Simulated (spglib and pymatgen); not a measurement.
# Sm4Mg7Ge6 in C2/m

Space group C2/m (No. 12); a = 16.545 Å, b = 4.413 Å, c = 12.469 Å, α = γ = 90.00°, β = 122.29°

| atom | site | symmetry | x | y | z |
|---|---|---|---|---|---|
| Sm | 4i | m | 0.2666 | 0.0000 | 0.3867 |
| Sm | 4i | m | 0.3699 | 0.0000 | 0.1612 |
| Mg | 4i | m | 0.0405 | 0.0000 | 0.1394 |
| Mg | 4i | m | 0.0631 | 0.0000 | 0.3974 |
| Mg | 4i | m | 0.1902 | 0.5000 | 0.1527 |
| Mg | 2d | 2/m | 0.0000 | 0.5000 | 0.5000 |
| Ge | 4i | m | 0.1210 | 0.0000 | 0.6532 |
| Ge | 4i | m | 0.1497 | 0.0000 | 0.0208 |
| Ge | 4i | m | 0.1110 | 0.5000 | 0.3136 |

### Question
Decompose the zone-centre vibrations into irreducible representations and say which are IR or Raman active.

### Answer
Point group 2/m, 17 atoms in the primitive cell, 51 modes. Γ = 16Ag + 8Bg + 9Au + 18Bu. Acoustic: Au + 2Bu. IR active: 8Au + 16Bu. Raman active: 16Ag + 8Bg. Silent: none. (Labels as in phonopy's character tables, standard setting.)

Structure: Materials Project mp-1105656, relaxed with DFT. (spglib and pymatgen; tolerance 0.01 Å.)
